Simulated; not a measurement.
Input (HF/3-21G): The .json file is the Basis Set Exchange's 3-21G.

Input for the program:
```yaml
crystal:
  periodic: [false, false, false]
  atoms:
    - {symbol: Al, position_ang: [0.08830791, 0.01651027, 0.06528803]}
    - {symbol: H, position_ang: [-0.35625651, -1.46933579, -0.37445953]}
    - {symbol: H, position_ang: [-0.79174633, 1.25470231, -0.47428489]}
basis:
  gaussian:
    orbitals: 3-21G.json
hamiltonian:
  xc: {name: HF}
magnetization: {spin_polarized: true, initial_magnetization: 1}
phonons: {temperatures: {t_min: 298.15, t_max: 298.15, t_step: 100}}
```

Output:

```
WARN dft: RAYON_NUM_THREADS=1 ignored (pool sized by the plan → 1); use --threads N
Functional definition: HF
integrals: 0.00 GiB planned
197 factors; integrals over basis functions are off by at most 1.6e-4 eV
mean field: 0.04 GiB planned
mean field evaluation 1: about -6576.1261 eV, gradient 4.8e0 eV
mean field evaluation 2: about -6576.1274 eV, gradient 4.8e0 eV
mean field evaluation 4: about -6576.5849 eV, gradient 5.4e-1 eV
mean field evaluation 8: about -6576.5965 eV, gradient 5.5e-3 eV
mean field -6576.59654741 eV, -241.6854653400 hartree, gradient 1.5e-5 eV, S^2 0.751231; 0 other end points of the search recorded, 0 dependent functions left out
the calculation of the forces begins
reference -6576.59654741 eV, -241.6854653400 hartree; 8, 7 occupied and 9, 10 virtual orbitals, 197 factors
these checks for a lower state are left out or cut short: stability, starts, cluster_reference, orbital_swaps, neighbouring_geometries, increment
integrals: 0.00 GiB planned
197 factors; integrals over basis functions are off by at most 1.7e-4 eV
mean field: 0.04 GiB planned
mean field evaluation 16: about -6576.5965 eV, gradient 1.2e-6 eV
mean field -6576.59651741 eV, -241.6854642377 hartree, gradient 1.1e-6 eV, S^2 0.751240; 0 other end points of the search recorded, 0 dependent functions left out
the calculation of the forces begins
reference -6576.59651741 eV, -241.6854642377 hartree; 8, 7 occupied and 9, 10 virtual orbitals, 197 factors
these checks for a lower state are left out or cut short: stability, starts, cluster_reference, orbital_swaps, neighbouring_geometries, increment
integrals: 0.00 GiB planned
197 factors; integrals over basis functions are off by at most 1.6e-4 eV
mean field: 0.04 GiB planned
mean field -6576.59651747 eV, -241.6854642396 hartree, gradient 1.1e-6 eV, S^2 0.751222; 0 other end points of the search recorded, 0 dependent functions left out
the calculation of the forces begins
reference -6576.59651747 eV, -241.6854642396 hartree; 8, 7 occupied and 9, 10 virtual orbitals, 197 factors
these checks for a lower state are left out or cut short: stability, starts, cluster_reference, orbital_swaps, neighbouring_geometries, increment
integrals: 0.00 GiB planned
197 factors; integrals over basis functions are off by at most 1.6e-4 eV
mean field: 0.04 GiB planned
mean field evaluation 32: about -6576.5965 eV, gradient 1.5e-6 eV
mean field -6576.59653893 eV, -241.6854650284 hartree, gradient 1.5e-6 eV, S^2 0.751224; 0 other end points of the search recorded, 0 dependent functions left out
the calculation of the forces begins
reference -6576.59653893 eV, -241.6854650284 hartree; 8, 7 occupied and 9, 10 virtual orbitals, 197 factors
these checks for a lower state are left out or cut short: stability, starts, cluster_reference, orbital_swaps, neighbouring_geometries, increment
integrals: 0.00 GiB planned
197 factors; integrals over basis functions are off by at most 1.6e-4 eV
mean field: 0.04 GiB planned
mean field -6576.59653890 eV, -241.6854650275 hartree, gradient 1.4e-6 eV, S^2 0.751237; 0 other end points of the search recorded, 0 dependent functions left out
the calculation of the forces begins
reference -6576.59653890 eV, -241.6854650275 hartree; 8, 7 occupied and 9, 10 virtual orbitals, 197 factors
these checks for a lower state are left out or cut short: stability, starts, cluster_reference, orbital_swaps, neighbouring_geometries, increment
integrals: 0.00 GiB planned
197 factors; integrals over basis functions are off by at most 1.7e-4 eV
mean field: 0.04 GiB planned
mean field -6576.59652909 eV, -241.6854646667 hartree, gradient 2.4e-6 eV, S^2 0.751239; 0 other end points of the search recorded, 0 dependent functions left out
the calculation of the forces begins
reference -6576.59652909 eV, -241.6854646667 hartree; 8, 7 occupied and 9, 10 virtual orbitals, 197 factors
these checks for a lower state are left out or cut short: stability, starts, cluster_reference, orbital_swaps, neighbouring_geometries, increment
integrals: 0.00 GiB planned
197 factors; integrals over basis functions are off by at most 1.6e-4 eV
mean field: 0.04 GiB planned
mean field -6576.59652970 eV, -241.6854646892 hartree, gradient 2.9e-6 eV, S^2 0.751223; 0 other end points of the search recorded, 0 dependent functions left out
the calculation of the forces begins
reference -6576.59652970 eV, -241.6854646892 hartree; 8, 7 occupied and 9, 10 virtual orbitals, 197 factors
Total energy: -6576.59654741 eV, -241.6854653400 hartree
Atom 0 at     0.088308     0.016510     0.065288 Å, force    -0.000044    -0.000008    -0.000033 eV/Å
Atom 1 at    -0.356257    -1.469336    -0.374460 Å, force    -0.000006     0.000181     0.000010 eV/Å
Atom 2 at    -0.791746     1.254702    -0.474285 Å, force     0.000050    -0.000173     0.000023 eV/Å
Dipole moment:     0.136318     0.025486     0.100783 e Å
Vibrations: 780.10 1906.51 1932.16 cm⁻¹, zero-point energy 0.286327 eV
```

The blocks after the first are displaced geometries, from whose forces the wavenumbers follow.
